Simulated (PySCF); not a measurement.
Gas-phase reaction: 2 GaCl3 + C ⇌ 2 GaCl2 + CCl2

Energies from PySCF, thermal terms from the rigid-rotor harmonic-oscillator model, ideal gas at 1 bar. † marks an energy on the PBE0/def2-TZVP geometry and frequencies; other levels use their own. MP2 freezes the core. 6-31G* has spherical d functions here. Open shells (unrestricted): C (multiplicity 3, electronic degeneracy 9), GaCl2 (multiplicity 2); the rest are closed-shell singlets. Spin-orbit splitting is ignored; it lowers the true energy and changes the entropy of C. Ga: all electrons, no relativistic terms. GaCl2: computed as isolated molecules; such fragments, hydroxides, amides, oligomers or adducts are transient or little studied in the gas. MP2 isn't extrapolated to the basis-set limit; its ΔH°(298 K) is 167.7 kJ in def2-SVP and 131.0 kJ in def2-TZVPP. The harmonic model lacks anharmonicity and excited electronic states, which grow with temperature; levels with a mode under 35 cm⁻¹ are left out. Soft modes under 120 cm⁻¹ make the harmonic entropy rough for GaCl2.

```
level              ΔE electronic, kJ  ΔH°(298 K), kJ  ΔS°(298 K), J/K  ΔG°(1200 K), kJ
-----------------  -----------------  --------------  ---------------  ---------------
BLYP/def2-TZVP†                   -3              -5               60              -65
HF/6-31G*                        241             240               60              180
MP2/def2-SVP†                    169             168               60              108
PBE/def2-SVP                       4               2               61              -59
PBE/def2-TZVP†                   -11             -12               60              -73
PBE0/def2-QZVP†                   53              52               60               -8
PBE0/def2-SVP†                    75              74               60               14
PBE0/def2-TZVP                    55              54               60               -6
r2SCAN/def2-TZVP†                 62              61               60                1
LDA/def2-TZVP†                   -31             -32               60              -92
```
ΔH° is lowest at LDA/def2-TZVP† and highest at HF/6-31G*. No reference value is set beside these.
